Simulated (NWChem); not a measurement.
System: C$_{3}$H$_{6}$OSi; SMILES C=C1C[SiH2]O1

The following NWChem deck was run.

```
start job
memory heap 200 mb stack 900 mb global 1100 mb
geometry units angstroms noautosym nocenter noautoz
  C      0.153633     2.215393     0.000000
  C      0.020269     0.890129     0.000000
  C     -1.222426     0.007295     0.000000
  Si     0.057637    -1.373855     0.000000
  O      1.078904     0.000684     0.000000
  H     -0.730033     2.854048     0.000000
  H      1.144712     2.672583     0.000000
  H     -1.850936     0.119163     0.895813
  H     -1.850936     0.119163    -0.895813
  H      0.208735    -2.217481     1.218252
  H      0.208735    -2.217481    -1.218252
end
basis spherical
  C library 6-31g*
  Si library 6-31g*
  O library 6-31g*
  H library 6-31g*
end
dft
  xc pbe0
  iterations 150
end
cosmo
  do_cosmo_smd true
  solvent dmso
end
task dft energy
```

Coordinates come from a PBE0/def2-SVP optimisation. Solvent: dimethyl sulfoxide.

Level: PBE0/6-31G* with SMD (1 M gas to 1 M solution), gas-phase geometry. Reactions with the solvent are ignored.

### Question
What results follow from this input? (PBE0/6-31G* (spherical d), SMD on the gas-phase geometry.) Quantities: solvation free energy (kcal/mol); cavity-dispersion-structure term (kcal/mol); dipole in solution (D).

### Answer
```yaml
solvation free energy (kcal/mol): -2.9
cavity-dispersion-structure term (kcal/mol): 0.9
dipole in solution (D): 2.88
```
